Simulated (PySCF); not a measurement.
FSi, SMILES F[Si] (connectivity only; charge and spin as stated), charge +1, multiplicity 1. Heavy atoms are numbered as in [Si:1][F:2].

Geometry: B3LYP-D3(BJ)/def2-TZVPD.

Calculation: HF/pcSseg-2 (PySCF).

GIAO shieldings, no solvent; atoms alike by connectivity are averaged. δ = σ(ref) − σ: ²⁹Si against TMS (σ = 383.2 ppm); ¹⁹F against CFCl3 (σ = 237.3 ppm), references at their B3LYP-D3(BJ)/def2-TZVP geometries, non-relativistic.

Task: Estimate the chemical shifts. (The exact figures need the calculation; the answer reports its results.)

Result: 
| nucleus | atoms | count | δ (ppm) |
|---|---|---|---|
| ²⁹Si | Si1 | 1 | -104.8 |
| ¹⁹F | F2 | 1 | 125.2 |
